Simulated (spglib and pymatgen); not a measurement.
**LaGd(BrO)2: one structure**

Consider the following.

```cif
data_Br2GdLaO2
_chemical_formula_sum 'La1 Gd1 Br2 O2'
_space_group_name_H-M_alt 'P 1'
_space_group_IT_number 1
_cell_length_a 4.03464
_cell_length_b 4.03464
_cell_length_c 8.04942
_cell_angle_alpha 90.000
_cell_angle_beta 90.000
_cell_angle_gamma 90.000
loop_
_space_group_symop_operation_xyz
  'x, y, z'
loop_
_atom_site_label
_atom_site_type_symbol
_atom_site_fract_x
_atom_site_fract_y
_atom_site_fract_z
_atom_site_occupancy
La1 La 0.00000 0.00000 0.84834 1
Gd1 Gd 0.50000 0.50000 0.14452 1
Br1 Br 0.50000 0.50000 0.64915 1
Br2 Br 0.00000 0.00000 0.34740 1
O1 O 0.50000 0.00000 0.00530 1
O2 O 0.00000 0.50000 0.00530 1
```

### Question
What is the symmetry of this crystal? Give space group, standard cell and sites.

### Answer
Tetragonal, point group 4mm, Pearson symbol tP6; the primitive cell holds 6 atoms. Sites, in one of the equivalent choices of origin:

Space group P4mm (No. 99); a = 4.035 Å, b = 4.035 Å, c = 8.049 Å, α = 90.00°, β = 90.00°, γ = 90.00°

```tsv
atom	site	symmetry	x	y	z
La	1a	4mm	0.0000	0.0000	0.8483
Gd	1b	4mm	0.5000	0.5000	0.1445
Br	1b	4mm	0.5000	0.5000	0.6492
Br	1a	4mm	0.0000	0.0000	0.3474
O	2c	2mm.	0.0000	0.5000	0.0053
```

The structure is the DFT-relaxed one (GGA, GGA+U or r2SCAN) of Materials Project entry mp-1222815. (spglib and pymatgen; tolerance 0.01 Å.)
